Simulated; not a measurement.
System: K2ZrIBr5 (vacancy-ordered double perovskite-derived) (I4mm).

Symmetry: I4mm, No. 107, tetragonal system. Conventional cell: a = 7.451 Å, b = 7.451 Å, c = 11.040 Å, α = 90.00°, β = 90.00°, γ = 90.00°. Nearest to K lie 10 Br at 3.70 to 3.94 Å and 2 I at 3.73 Å. Nearest to Zr lie 5 Br at 2.62 to 2.63 Å and 1 I at 2.89 Å. Nearest to Br lie 1 Zr at 2.62 Å and 4 K at 3.70 to 3.94 Å. Nearest to I lie 1 Zr at 2.89 Å and 4 K at 3.73 Å. Nearest to Br lie 1 Zr at 2.63 Å and 4 K at 3.73 Å. It derives from K2ZrI6. Farther neighbours and most contacts between anions are not listed.

```xyz
9
Lattice="-3.7255 3.7255 5.5199 3.7255 -3.7255 5.5199 3.7255 3.7255 -5.5199" Properties=species:S:1:pos:R:3 pbc="T T T"
K     3.7255    0.0000    2.6292
K     0.0000    3.7255    2.6292
Zr    0.0000    0.0000   -0.0477
Br    1.8500    1.8500    0.0358
I     0.0000    0.0000    2.8458
Br    0.0000    0.0000    8.3597
Br    1.8755    1.8755    5.5557
Br   -1.8755    1.8755    5.5557
Br    1.8755   -1.8755    5.5557
```

The structure was relaxed with PBE-D3(BJ). The runs that relaxed it are not among those shown. Spin-orbit coupling is left out unless a run names it.

Gaps computed with an electronic-structure code without a self-energy: PBE 2.20 eV, PBE+SOC 1.95 eV and HSE06 3.21 eV.

**Question.** Estimate the G0W0@PBE gap with 4×4×4 mesh, 1542 empty bands, screening to 170 eV, PAW set soft_1 files.

About 4.19 eV: on its mesh the run moves the gap from 2.20 eV by +1.99 eV. Among the scalar-relativistic levels given, HSE06 is nearest (−0.98 eV). Spin-orbit coupling is not in that value; its −0.24 eV at the PBE level would bring it to about 3.95 eV. Bands and cutoff are finite, so the gap is not at the basis limit. The miss can reach some tenths of an eV and take either sign; the mesh is an error of its own. The many-body steps are scalar-relativistic: spin-orbit coupling is not in them.

Wall times in the study that this comes from, which may hold more runs than are used here (K2ZrIBr5, 9 atoms, k-mesh 4×4×4, cutoff 420 eV), all on 1 × NVIDIA H100 80GB HBM3 (shared by up to 6 runs) with 2 threads of AMD EPYC 7R13 (Zen 3), shared host:

| run | level | empty bands | screening cutoff | frequencies | wall time |
| --- | --- | --- | --- | --- | --- |
| SCF and bands | PBE | – | – | – | 13 s |
| G0W0 | PBE | 1542 | 170 eV | contour deformation | 4.7 min |
| SCF and bands | HSE06 | – | – | – | 64 s |
| SCF and bands | PBE, spin-orbit | – | – | – | 10 s |

[Paths, hosts, dates, memory and timing lines, banners, echoed tables and standing remarks are left out of the program output.]

[Logs are printed without paths, hosts, clocks, repeated set-up lines and the standing remarks that a program may print on its own settings, such as how far it seeks lower states.]

[Runs of the session that timed out or met a known fault of the program may be left out.]

[Cells called generated may have been cut or substituted from an entry of the Crystallography Open Database or the Materials Project.]

[Hosts, paths, dates, database ids (printed as entryN), source tags and the programs' standing remarks are cut or masked in the printed files.]
